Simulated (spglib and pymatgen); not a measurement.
# NdGa$_{3}$Cu: a form to analyse

A powder of NdGa3Cu is tetragonal.

Simulated powder pattern, Cu Kα, λ = 1.54184 Å (kinematic, ideal powder, no thermal factors, no anomalous dispersion; the 18 strongest lines at most, above 1 %, up to 2θ = 90°):

```
2θ (°)  I/Imax (%)
------  ----------
30.39           17
33.33           67
33.94          6.0
34.91          100
43.51           56
46.19           10
48.31           32
55.89           30
56.30          5.4
61.36           12
63.23           18
67.02           23
71.42          5.7
73.38          6.5
74.31           21
83.36          6.3
87.49           13
89.36          8.1
```

**Question.** What lattice and cell parameters give these lines?

**Answer.** Centring I, a = b = 4.160 Å, c = 10.566 Å, α = β = γ = 90.00°. Lines: 30.39° (110), 33.33° (103), 33.94° (004), 34.91° (112), 43.51° (200), 46.19° (114), 48.31° (105), 55.89° (213), 56.30° (204), 61.36° (116), 63.23° (220), 67.02° (215), 71.42° (008), 73.38° (303), 74.31° (312), 83.36° (305), 87.49° (208), 89.36° (323). The structure behind the pattern has space group I-4m2 (No. 119); the lines alone need not fix it.

Structure: Materials Project mp-1220168, relaxed with DFT. By spglib and pymatgen, symprec 0.01 Å.
